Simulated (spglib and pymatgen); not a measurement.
Space group P-1 (No. 2); a = 4.9895 Å, b = 5.0410 Å, c = 5.3970 Å, α = 63.57°, β = 89.79°, γ = 61.79°

```csv
atom,site,symmetry,x,y,z
Cu,1a,-1,0.0000,0.0000,0.0000
Sn,1f,-1,0.5000,0.0000,0.5000
F,2i,1,0.2452,0.1418,0.7541
F,2i,1,0.4073,0.4739,0.2638
F,2i,1,0.1130,0.1309,0.2491
```

Q: Expand the sites to the full conventional cell.

A: 8 atoms, in fractional coordinates:

| atom | x | y | z |
|---|---|---|---|
| Cu | 0.0000 | 0.0000 | 0.0000 |
| Sn | 0.5000 | 0.0000 | 0.5000 |
| F | 0.2452 | 0.1418 | 0.7541 |
| F | 0.7548 | 0.8582 | 0.2459 |
| F | 0.4073 | 0.4739 | 0.2638 |
| F | 0.5927 | 0.5261 | 0.7362 |
| F | 0.1130 | 0.1309 | 0.2491 |
| F | 0.8870 | 0.8691 | 0.7509 |

Structure: Materials Project mp-4701, relaxed with DFT. Worked out with spglib and pymatgen to 0.01 Å.
